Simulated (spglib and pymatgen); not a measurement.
## Ho(Al2Fe)4 in I4/mmm

Space group I4/mmm (No. 139); a = 8.695 Å, b = 8.695 Å, c = 4.984 Å, α = 90.00°, β = 90.00°, γ = 90.00°

```csv
atom,site,symmetry,x,y,z
Ho,2a,4/mmm,0.0000,0.0000,0.0000
Al,8i,m2m.,0.0000,0.3414,0.0000
Al,8j,m2m.,0.0000,0.2216,0.5000
Fe,8f,..2/m,0.2500,0.2500,0.2500
```

Question: Do the factor-group analysis of the Γ-point phonons.

Answer: Point group 4/mmm, 13 atoms in the primitive cell, 39 modes. Γ = 2A1g + 2A2g + 2B1g + 2B2g + 2Eg + A1u + 5A2u + 2B1u + 3B2u + 8Eu. Acoustic: A2u + Eu. IR active: 4A2u + 7Eu. Raman active: 2A1g + 2B1g + 2B2g + 2Eg. Silent: 2A2g + A1u + 2B1u + 3B2u. (Labels as in phonopy's character tables, standard setting.)

The structure is the DFT-relaxed one (GGA, GGA+U or r2SCAN) of Materials Project entry mp-31179. Analysis: spglib and pymatgen, 0.01 Å.
